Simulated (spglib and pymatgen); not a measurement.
## ErZnGa in P6₃/mmc

Space group P6₃/mmc (No. 194); a = 4.407 Å, b = 4.407 Å, c = 7.078 Å, α = 90.00°, β = 90.00°, γ = 120.00°

```csv
atom,site,symmetry,x,y,z
Er,2a,-3m.,0.0000,0.0000,0.0000
Zn,2d,-6m2,0.6667,0.3333,0.2500
Ga,2c,-6m2,0.3333,0.6667,0.2500
```

Task: Expand the sites to the full conventional cell.

Result: 6 atoms, in fractional coordinates:

| atom | x | y | z |
|---|---|---|---|
| Er | 0.0000 | 0.0000 | 0.0000 |
| Er | 0.0000 | 0.0000 | 0.5000 |
| Zn | 0.3333 | 0.6667 | 0.7500 |
| Zn | 0.6667 | 0.3333 | 0.2500 |
| Ga | 0.3333 | 0.6667 | 0.2500 |
| Ga | 0.6667 | 0.3333 | 0.7500 |

The structure is the DFT-relaxed one (GGA, GGA+U or r2SCAN) of Materials Project entry mp-1018690. Analysis: spglib and pymatgen, 0.01 Å.
